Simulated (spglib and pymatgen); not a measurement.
# Yb$_{5}$Ir$_{3}$ in P6₃/mcm

Space group P6₃/mcm (No. 193); a = b = 8.3095 Å, c = 5.9661 Å, α = β = 90.00°, γ = 120.00°

| atom | site | symmetry | x | y | z |
|---|---|---|---|---|---|
| Yb | 4d | 3.2 | 0.3333 | 0.6667 | 0.0000 |
| Yb | 6g | m2m | 0.2658 | 0.2658 | 0.7500 |
| Ir | 6g | m2m | 0.3935 | 0.3935 | 0.2500 |

**Question.** Describe the stacking of atomic layers parallel to (001) and the surface mesh of an ideal cut.

**Answer.** Surface mesh 8.309 Å × 8.309 Å, angle 120.0°, area 59.80 Å². The stacking repeats (up to a lateral shift) every 5.966 Å. Layers (atoms within 0.1 Å grouped), per mesh:

```tsv
layer	height (Å)	atoms	gap to next (Å)
1	0.00	Yb2	1.49
2	1.49	Ir3 Yb3	1.49
3	2.98	Yb2	1.49
4	4.47	Ir3 Yb3	1.49
```

Coordinates from mp-1189800 of the Materials Project (computed, not measured). (spglib and pymatgen; tolerance 0.01 Å.)
